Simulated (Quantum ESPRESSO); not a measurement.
A self-consistent single point of SrSi2Ag2 (P1, 5 atoms in the cell) with Quantum ESPRESSO

Level of theory: PBEsol, GBRV 1.5 ultrasoft (PBESOL) pseudopotentials (plane waves; Quantum ESPRESSO).

Input:

```fortran
&CONTROL
  calculation = 'scf'
  prefix = 'sr(siag)2'
  outdir = './out'
  pseudo_dir = './'
  tprnfor = .true.
  tstress = .true.
/
&SYSTEM
  ibrav = 0
  nat = 5
  ntyp = 3
  ecutwfc = 40
  ecutrho = 320
  occupations = 'smearing'
  smearing = 'fermi-dirac'
  degauss = 0.0036749
/
&ELECTRONS
  conv_thr = 1.0d-10
  mixing_beta = 0.5
/
ATOMIC_SPECIES
Sr    87.6200  sr_pbesol_v1.uspp.F.UPF
Si    28.0850  si_pbesol_v1.uspp.F.UPF
Ag   107.8682  ag_pbesol_v1.4.uspp.F.UPF
CELL_PARAMETERS {angstrom}
  -2.191755000     2.191755000     5.256255000
   2.191755000    -2.191755000     5.256255000
   2.191755000     2.191755000    -5.256255000
ATOMIC_POSITIONS {angstrom}
Sr    0.015333518   -0.019695110   -0.028415315
Si    0.021187696    0.045936993    6.450628567
Si    0.011458495    0.036444502    4.104199542
Ag   -0.016683639    2.144636651    2.584448021
Ag    2.160463314   -0.015572419    2.657904185
K_POINTS {automatic}
4 4 6  0 0 0
```

The program printed (abridged):

```
     G-vector sticks info
     --------------------
     sticks:   dense  smooth     PW     G-vecs:    dense   smooth      PW
     Sum        2957    1481    507                65941    23347    4743

     bravais-lattice index     =            0
     lattice parameter (alat)  =      11.5313  a.u.
     unit-cell volume          =     681.5803 (a.u.)^3
     number of atoms/cell      =            5
     number of atomic types    =            3
     number of electrons       =        56.00
     number of Kohn-Sham states=           34
     kinetic-energy cutoff     =      40.0000  Ry
     charge density cutoff     =     320.0000  Ry
     scf convergence threshold =      1.0E-10
     mixing beta               =       0.5000
     number of iterations used =            8  plain     mixing
     Exchange-correlation= SLA  PW   PSX  PSC
                           (   1   4  10   8   0   0   0)

     crystal axes: (cart. coord. in units of alat)
               a(1) = (  -0.359180   0.359180   0.861383 )
               a(2) = (   0.359180  -0.359180   0.861383 )
               a(3) = (   0.359180   0.359180  -0.861383 )

     reciprocal axes: (cart. coord. in units 2 pi/alat)
               b(1) = (  0.000000  1.392061  0.580462 )
               b(2) = (  1.392061  0.000000  0.580462 )
               b(3) = (  1.392061  1.392061  0.000000 )

     ./sr_pbesol_v1.uspp.F.UPF
     Pseudo is Ultrasoft + core correction, Zval = 10.0
     Using radial grid of  883 points,  6 beta functions with:
     Q(r) pseudized with  6 coefficients,  rinner =    1.400   1.400   1.400
                                                       1.400   1.400

     ./si_pbesol_v1.uspp.F.UPF
     Pseudo is Ultrasoft + core correction, Zval =  4.0
     Using radial grid of  899 points,  6 beta functions with:
     Q(r) pseudized with  8 coefficients,  rinner =    0.900   0.900   0.900
                                                       0.900   0.900

     ./ag_pbesol_v1.4.uspp.F.UPF
     Pseudo is Ultrasoft + core correction, Zval = 19.0
     Using radial grid of  887 points,  6 beta functions with:
     Q(r) pseudized with  6 coefficients,  rinner =    1.300   1.300   1.300
                                                       1.300   1.300

     atomic species   valence    mass     pseudopotential
     Sr               10.00    87.62000     Sr( 1.00)
     Si                4.00    28.08500     Si( 1.00)
     Ag               19.00   107.86820     Ag( 1.00)

     No symmetry found

   Cartesian axes

     site n.     atom                  positions (alat units)
         1        Sr     tau(   1) = (   0.0025128  -0.0032276  -0.0046566  )
         2        Si     tau(   2) = (   0.0034722   0.0075280   1.0571137  )
         3        Si     tau(   3) = (   0.0018778   0.0059724   0.6725865  )
         4        Ag     tau(   4) = (  -0.0027341   0.3514580   0.4235332  )
         5        Ag     tau(   5) = (   0.3540516  -0.0025520   0.4355710  )

     number of k points=   128  Fermi-Dirac smearing, width (Ry)=  0.0037

     Number of k-points >= 100: set verbosity='high' to print them.

     Dense  grid:    65941 G-vectors     FFT dimensions: (  72,  72,  72)

     Smooth grid:    23347 G-vectors     FFT dimensions: (  48,  48,  48)

     Initial potential from superposition of free atoms

     starting charge      54.9678, renormalised to      56.0000

     negative rho (up, down):  6.509E-02 0.000E+00

     Self-consistent Calculation

     iteration #  1     ecut=    40.00 Ry     beta= 0.50
     Davidson diagonalization with overlap
     ethr =  1.00E-02,  avg # of iterations =  3.1

     negative rho (up, down):  6.452E-02 0.000E+00

     total energy              =    -677.63769718 Ry
     estimated scf accuracy    <       5.39765029 Ry

     iteration #  2     ecut=    40.00 Ry     beta= 0.50
     Davidson diagonalization with overlap
     ethr =  9.64E-03,  avg # of iterations =  2.2

     negative rho (up, down):  6.446E-02 0.000E+00

     total energy              =    -679.87207205 Ry
     estimated scf accuracy    <       4.99391492 Ry

     iteration #  3     ecut=    40.00 Ry     beta= 0.50
     Davidson diagonalization with overlap
     ethr =  8.92E-03,  avg # of iterations =  2.0

     negative rho (up, down):  6.497E-02 0.000E+00

     total energy              =    -680.36953455 Ry
     estimated scf accuracy    <       0.25163836 Ry

   [... 9 blocks of this kind left out ...]

     iteration # 13     ecut=    40.00 Ry     beta= 0.50
     Davidson diagonalization with overlap
     ethr =  6.82E-13,  avg # of iterations =  3.9

     negative rho (up, down):  6.594E-02 0.000E+00

     total energy              =    -680.40925610 Ry
     estimated scf accuracy    <          1.5E-10 Ry

     iteration # 14     ecut=    40.00 Ry     beta= 0.50
     Davidson diagonalization with overlap
     ethr =  2.71E-13,  avg # of iterations =  2.0

     negative rho (up, down):  6.594E-02 0.000E+00

     End of self-consistent calculation

     Number of k-points >= 100: set verbosity='high' to print the bands.

     the Fermi energy is    11.2422 ev

!    total energy              =    -680.40925610 Ry
     estimated scf accuracy    <          2.3E-12 Ry
     smearing contrib. (-TS)   =      -0.00067871 Ry
     internal energy E=F+TS    =    -680.40857739 Ry

     The total energy is F=E-TS. E is the sum of the following terms:
     one-electron contribution =    -425.13185363 Ry
     hartree contribution      =     231.86828759 Ry
     xc contribution           =     -84.04880177 Ry
     ewald contribution        =    -403.09620958 Ry

     convergence has been achieved in  14 iterations

     negative rho (up, down):  6.594E-02 0.000E+00

     Forces acting on atoms (cartesian axes, Ry/au):

     atom    1 type  1   force =    -0.00140017    0.00693956    0.00481658
     atom    2 type  2   force =    -0.00514936   -0.00953026   -0.00149026
     atom    3 type  2   force =    -0.00391765   -0.01026016   -0.00670635
     atom    4 type  3   force =     0.00490237    0.00793488    0.00569864
     atom    5 type  3   force =     0.00556482    0.00491599   -0.00231861

     Total force =     0.023205     Total SCF correction =     0.000001

     negative rho (up, down):  6.594E-02 0.000E+00
          total   stress  (Ry/bohr**3)                   (kbar)     P=      -31.12
  -0.00021463  -0.00000337  -0.00000024          -31.57       -0.50       -0.04
  -0.00000337  -0.00021249   0.00000036           -0.50      -31.26        0.05
  -0.00000024   0.00000036  -0.00020759           -0.04        0.05      -30.54

   JOB DONE.
```

The run converged in 14 iterations.

The starting cell comes from a database of computed structures (which also holds hypothetical and non-ambient phases and stackings), without a prior relaxation at this level. Its atoms were displaced at random from the sites of space group no. 139. With a pressure of about -3 GPa the cell is away from its equilibrium volume at this level.

Cost on one core of a shared machine: roughly 5 min.
